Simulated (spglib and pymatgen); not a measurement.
Simulated powder pattern, Cu Kα, λ = 1.54184 Å (kinematic, ideal powder, no thermal factors, no anomalous dispersion; the 14 strongest lines at most, above 1 %, up to 2θ = 90°):

| 2θ (°) | I/Imax (%) |
|---|---|
| 14.49 | 56 |
| 29.21 | 44 |
| 35.13 | 100 |
| 37.44 | 51 |
| 41.04 | 40 |
| 51.16 | 35 |
| 57.34 | 19 |
| 61.49 | 22 |
| 63.54 | 10.0 |
| 64.13 | 17 |
| 69.50 | 23 |
| 72.83 | 12 |
| 78.98 | 9.0 |
| 84.01 | 8.5 |

Pick the candidate that matches the pattern.
A) CrAuO2, P6₃/mmc (No. 194), a = b = 3.0161 Å, c = 12.2295 Å, α = β = 90.00°, γ = 120.00°
B) YAuO2, P6₃/mmc (No. 194), a = b = 3.5571 Å, c = 12.0514 Å, α = β = 90.00°, γ = 120.00°
C) TlAuO2, R-3m, hexagonal axes (No. 166), a = b = 3.4742 Å, c = 18.7756 Å, α = β = 90.00°, γ = 120.00°
D) VCrO3, R3c, hexagonal axes (No. 161), a = b = 5.0300 Å, c = 13.6500 Å, α = β = 90.00°, γ = 120.00°

A, CrAuO2, P6₃/mmc (No. 194), a = b = 3.0161 Å, c = 12.2295 Å, α = β = 90.00°, γ = 120.00°

Other candidates: TlAuO2, DFT-relaxed, Materials Project mp-996981; VCrO3, DFT-relaxed, Materials Project mp-1216392; YAuO2, DFT-relaxed, Materials Project mp-30251.

Coordinates from mp-997159 of the Materials Project (computed, not measured). By spglib and pymatgen, symprec 0.01 Å.
